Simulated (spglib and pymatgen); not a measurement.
The cell below is in an arbitrary setting: basis, origin, orientation and order of atoms are not standard.

```xyz
28
Lattice="-2.5031 1.1946 -9.1024 5.7806 -1.3577 3.3078 -5.6261 -15.2763 -10.4053" Properties=species:S:1:pos:R:3 pbc="T T T"
S     -2.1013   -11.6245   -10.0794
S     -2.3698    -6.2691    -6.5897
S      1.2629    -1.0560    -4.6725
S     -3.4949    -8.3302    -9.8152
S     -0.8858   -13.1603    -9.3737
S      1.1249    -4.2817    -7.4715
S     -2.8073   -12.1891   -11.9267
S     -1.3638    -0.7309    -7.6062
S     -4.1201    -8.6968   -14.1404
S     -1.2407    -3.6166    -4.8714
S     -4.1944   -14.7086   -13.8487
S     -2.0647   -14.7338    -8.8169
S     -0.8421    -4.6727    -3.1523
S      1.5871    -2.2769    -0.4729
S     -1.0155    -9.4325    -6.9429
S      2.8698    -5.8362    -2.4590
S      0.6370   -10.5510    -7.4407
S      2.4570    -2.5908    -3.9289
S     -3.0258    -6.5900   -10.7782
S     -1.3431   -11.9328   -13.3380
Tl     0.6630    -6.7317    -5.6497
Tl    -1.4891    -8.8765   -12.5480
Tl     4.8987    -2.6007     1.3101
Tl    -5.0296   -13.9128    -9.7285
Tl    -1.9048   -15.4960   -11.7431
Tl     0.3973    -7.5186    -9.6043
Tl    -4.5697   -11.6132   -15.2712
Tl    -1.5911    -4.0978    -8.9137
```

**Question.** What is the symmetry of this crystal? Give space group, standard cell and sites.

**Answer.** Orthorhombic, point group 222, Pearson symbol oP28; the primitive cell holds 28 atoms. Sites, in one of the equivalent choices of origin:

Space group P2₁2₁2₁ (No. 19); a = 6.659 Å, b = 6.797 Å, c = 16.815 Å, α = β = γ = 90.00°

```csv
atom,site,symmetry,x,y,z
Tl,4a,1,0.4309,0.1965,0.1470
Tl,4a,1,0.1807,0.6034,0.0335
S,4a,1,0.0561,0.2520,0.6729
S,4a,1,0.2645,0.1734,0.3517
S,4a,1,0.0776,0.0637,0.0226
S,4a,1,0.0764,0.6251,0.3753
S,4a,1,0.0732,0.3774,0.3025
```

The structure is the DFT-relaxed one (GGA, GGA+U or r2SCAN) of Materials Project entry mp-30520. Analysis: spglib and pymatgen, 0.01 Å.
